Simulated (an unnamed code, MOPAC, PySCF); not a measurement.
Dissociation curve of AsH, triplet.

Levels: FCI = full CI/def2-TZVP, cores with 3d frozen run with the unnamed code; UHF/def2-TZVP (unnamed code); UMP2 = MP2 on UHF/def2-TZVP, cores with 3d frozen (unnamed code); UCCSD = CCSD on UHF/def2-TZVP, cores with 3d frozen (unnamed code); UCCSD(T) = CCSD(T) on UHF/def2-TZVP, cores with 3d frozen (unnamed code); CASSCF(6,5)/def2-TZVP (unnamed code); MRCISD+Q = unnamed code with FIC MRCISD+Q on CASSCF(6,5)/def2-TZVP, cores with 3d frozen; NEVPT2 = unnamed code with SC NEVPT2 on CASSCF(6,5)/def2-TZVP, cores with 3d frozen; NEVPT4(SD) = unnamed code with FIC NEVPT4(SD) on CASSCF(6,5)/def2-TZVP, cores with 3d frozen; UCCSDT = CCSDT on UHF/def2-TZVP, cores with 3d frozen (unnamed code); UCCSDT(Q) = CCSDT(Q) on UHF/def2-TZVP, cores with 3d frozen in the unnamed code; UKS-PBE = unrestricted PBE/def2-TZVP (unnamed code); UKS-CAM-B3LYP = unnamed code with unrestricted CAM-B3LYP/def2-TZVP; PM3, unrestricted, heats of formation (MOPAC); UKS-B3LYP/6-31G* = unrestricted B3LYP/6-31G*, spherical d run with PySCF 2.14.0; UMP2/6-31G* = unrestricted MP2 (frozen core)/6-31G*, spherical d in PySCF; UHF/LANL2DZ = unrestricted Hartree-Fock/LANL2DZ, with its core potentials past Ne (PySCF 2.14.0); UHF/6-31G* = unrestricted Hartree-Fock/6-31G*, spherical d in PySCF.

Minimum and curvature come from a quartic fit to the scan points round the minimum, the wavenumber from the most abundant isotopes. The energy at the longest distance isn't given for restricted levels, nor where a curve turns over.

```
method            R at the minimum / Å  force constant / mdyn Å⁻¹  E(6.16 Å) − E(min) / kJ/mol  harmonic wavenumber / cm⁻¹
----------------  --------------------  -------------------------  ---------------------------  --------------------------
FCI                              1.538                       2.71                        261.7                        2150
UHF                              1.518                       3.06                        183.9                        2290
UMP2                             1.526                       2.92                        240.3                        2230
UCCSD                            1.534                       2.77                        258.0                        2180
UCCSD(T)                         1.537                       2.73                        259.8                        2160
CASSCF(6,5)                      1.549                       2.48                        224.0                        2060
MRCISD+Q                         1.537                       2.72                        260.8                        2150
NEVPT2                           1.544                       2.60                        246.9                        2110
NEVPT4(SD)                       1.538                       2.69                        258.2                        2140
UCCSDT                           1.537                       2.71                        260.2                        2150
UCCSDT(Q)                        1.538                       2.71                        260.2                        2150
UKS-PBE                          1.546                       2.56                        284.7                        2090
UKS-CAM-B3LYP                    1.526                       2.82                        293.0                        2190
PM3                              1.519                       2.88                            —                        2220
UKS-B3LYP/6-31G*                 1.546                       2.67                        288.2                        2130
UMP2/6-31G*                      1.535                       2.85                        206.8                        2210
UHF/LANL2DZ                      1.547                       2.64                        137.4                        2120
UHF/6-31G*                       1.522                       3.10                        174.7                        2300
```

A dash means that the run gave no value there, or that the column was ended at a point which the program doubted or which failed a test of continuity chosen for this set; such a test can also cut sound points.

The unrestricted determinant behind UHF, UMP2, UCCSD, UCCSD(T), UCCSDT, UCCSDT(Q) is spin-contaminated at 2.08 to 6.16 Å (<S²> up to 3.0, against 2.00 for a pure triplet). The unrestricted determinant behind UKS-PBE is spin-contaminated at 2.53 to 6.16 Å (<S²> up to 3.0, against 2.00 for a pure triplet). The unrestricted determinant behind UKS-CAM-B3LYP, UKS-B3LYP/6-31G* is spin-contaminated at 2.31 to 6.16 Å (<S²> up to 3.0, against 2.00 for a pure triplet). The unrestricted determinant behind UMP2/6-31G*, UHF/LANL2DZ, UHF/6-31G* is spin-contaminated at 1.92 to 6.16 Å (<S²> up to 3.0, against 2.00 for a pure triplet).
